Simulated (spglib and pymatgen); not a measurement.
Space group P2₁/c (No. 14); a = 5.5045 Å, b = 7.9140 Å, c = 8.7309 Å, α = γ = 90.00°, β = 118.39°

| atom | site | symmetry | x | y | z |
|---|---|---|---|---|---|
| Na | 4e | 1 | 0.5858 | 0.3429 | 0.3726 |
| Na | 4e | 1 | 0.8532 | 0.4863 | 0.1332 |
| Be | 4e | 1 | 0.2456 | 0.1954 | 0.0374 |
| F | 4e | 1 | 0.4866 | 0.3184 | 0.0676 |
| F | 4e | 1 | 0.2120 | 0.4356 | 0.3968 |
| F | 4e | 1 | 0.3263 | 0.1057 | 0.2109 |
| F | 4e | 1 | 0.0193 | 0.6949 | 0.0222 |

### Question
Do the factor-group analysis of the Γ-point phonons.

### Answer
Point group 2/m, 28 atoms in the primitive cell, 84 modes. Γ = 21Ag + 21Bg + 21Au + 21Bu. Acoustic: Au + 2Bu. IR active: 20Au + 19Bu. Raman active: 21Ag + 21Bg. Silent: none. (Labels as in phonopy's character tables, standard setting.)

Structure: Materials Project mp-3855, relaxed with DFT. Analysis: spglib and pymatgen, 0.01 Å.
